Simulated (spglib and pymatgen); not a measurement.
**Hf$_{5}$FeTe$_{3}$ in Pnma**

```cif
data_Fe4Hf20Te12
_chemical_formula_sum 'Hf20 Fe4 Te12'
_space_group_name_H-M_alt 'Pnma'
_space_group_IT_number 62
_space_group_name_Hall '-P 2ac 2n'
_cell_length_a 18.01059
_cell_length_b 3.67230
_cell_length_c 13.31543
_cell_angle_alpha 90.000
_cell_angle_beta 90.000
_cell_angle_gamma 90.000
loop_
_atom_site_label
_atom_site_type_symbol
_atom_site_symmetry_multiplicity
_atom_site_Wyckoff_symbol
_atom_site_fract_x
_atom_site_fract_y
_atom_site_fract_z
_atom_site_occupancy
Hf1 Hf 4 c 0.24390 0.25000 0.35880 1
Hf2 Hf 4 c 0.45740 0.25000 0.06940 1
Hf3 Hf 4 c 0.08770 0.75000 0.34690 1
Hf4 Hf 4 c 0.12230 0.25000 0.72440 1
Hf5 Hf 4 c 0.28830 0.25000 0.06150 1
Fe1 Fe 4 c 0.13060 0.25000 0.47650 1
Te1 Te 4 c 0.14900 0.25000 0.94190 1
Te2 Te 4 c 0.20670 0.75000 0.19460 1
Te3 Te 4 c 0.00060 0.25000 0.21410 1
```

Q: How many optical modes are there at Γ, of which symmetry, and which show in IR and Raman spectra?

A: Point group mmm, 36 atoms in the primitive cell, 108 modes. Γ = 18Ag + 9B1g + 18B2g + 9B3g + 9Au + 18B1u + 9B2u + 18B3u. Acoustic: B1u + B2u + B3u. IR active: 17B1u + 8B2u + 17B3u. Raman active: 18Ag + 9B1g + 18B2g + 9B3g. Silent: 9Au. (Labels as in phonopy's character tables, standard setting.)

Structure: Materials Project mp-29068, relaxed with DFT. (spglib and pymatgen; tolerance 0.01 Å.)
